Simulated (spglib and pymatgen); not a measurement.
Here is the system:

```xyz
28
Lattice="0.0000 5.7653 5.7653 5.7653 0.0000 5.7653 5.7653 5.7653 0.0000" Properties=species:S:1:pos:R:3 pbc="T T T"
K      8.6479     8.6479     8.6479
K      2.8826     2.8826     2.8826
Y      5.7653     5.7653     8.7623
Y      5.7653     5.7653     2.7682
Y      8.7623     5.7653     5.7653
Y      2.7682     5.7653     5.7653
Y      5.7653     8.7623     5.7653
Y      5.7653     2.7682     5.7653
F      7.0585     7.0585    10.2372
F      4.4720     4.4720     1.2933
F      4.4720     1.2933     4.4720
F      7.0585    10.2372     7.0585
F     10.2372    10.2372    10.2372
F      1.2933     1.2933     1.2933
F      1.2933     4.4720     4.4720
F     10.2372     7.0585     7.0585
F      7.6783     7.6783     5.7653
F      3.8522     3.8522     5.7653
F      3.8522     7.6783     5.7653
F      7.6783     3.8522     5.7653
F      5.7653     7.6783     7.6783
F      5.7653     3.8522     3.8522
F      5.7653     3.8522     7.6783
F      5.7653     7.6783     3.8522
F      7.6783     5.7653     7.6783
F      3.8522     5.7653     3.8522
F      7.6783     5.7653     3.8522
F      3.8522     5.7653     7.6783
```

**Question.** Find the space group, the conventional cell and the occupied Wyckoff positions.

**Answer.** Cubic, point group m-3m, Pearson symbol cF112; the primitive cell holds 28 atoms. Sites, in one of the equivalent choices of origin:

Space group Fm-3m (No. 225); a = 11.531 Å, b = 11.531 Å, c = 11.531 Å, α = 90.00°, β = 90.00°, γ = 90.00°

```tsv
atom	site	symmetry	x	y	z
K	8c	-43m	0.2500	0.2500	0.2500
Y	24e	4m.m	0.0000	0.0000	0.2401
F	32f	.3m	0.1122	0.1122	0.1122
F	48i	m.m2	0.1659	0.1659	0.5000
```

Coordinates from mp-2943 of the Materials Project (computed, not measured). Analysis: spglib and pymatgen, 0.01 Å.
